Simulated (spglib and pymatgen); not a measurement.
```
Tm5Ni2Sb
1.0
   -3.73777     3.73777     6.57886
    3.73777    -3.73777     6.57886
    3.73777     3.73777    -6.57886
Tm Ni Sb
10 4 2
Direct
  0.00000   0.00000   0.00000
  0.50000   0.50000   0.00000
  0.79238   0.29238   0.81276
  0.20762   0.70762   0.18724
  0.29238   0.47962   0.50000
  0.70762   0.52038   0.50000
  0.47962   0.97962   0.18724
  0.52038   0.02038   0.81276
  0.97962   0.79238   0.50000
  0.02038   0.20762   0.50000
  0.13200   0.63200   0.76400
  0.86800   0.36800   0.23600
  0.63200   0.86800   0.50000
  0.36800   0.13200   0.50000
  0.25000   0.25000   0.00000
  0.75000   0.75000   0.00000
```

### Question
Compute the reciprocal basis b1, b2, b3 (a_i·b_j = 2π δ_ij).

### Answer
rows in 1/Å:
```
0.0000  0.8405  0.4775
0.8405  0.0000  0.4775
0.8405  0.8405  0.0000
```

Zone volume 0.6747 Å⁻³.

### Question
Reduce the Γ-centred 4×4×4 Monkhorst–Pack mesh by symmetry and time reversal: how many points are left?

### Answer
13 of 64.

### Question
Which high-symmetry points and path would a band plot use?

### Answer
Several could match; the one computed here: the path of Hinuma et al. (seekpath, lattice type tI2): Γ–X, X–P, P–N, N–Γ, Γ–M, M–S, S_0–Γ, X–R, G–M.

```csv
point,k1,k2,k3
Γ,0.0000,0.0000,0.0000
X,0.0000,0.0000,0.5000
P,0.2500,0.2500,0.2500
N,0.0000,0.5000,0.0000
M,0.5000,0.5000,-0.5000
S,0.3307,0.6693,-0.3307
S_0,-0.3307,0.3307,0.3307
R,-0.1614,0.1614,0.5000
G,0.5000,0.5000,-0.1614
```

Coordinates from mp-1207984 of the Materials Project (computed, not measured). (spglib and pymatgen; tolerance 0.01 Å.)
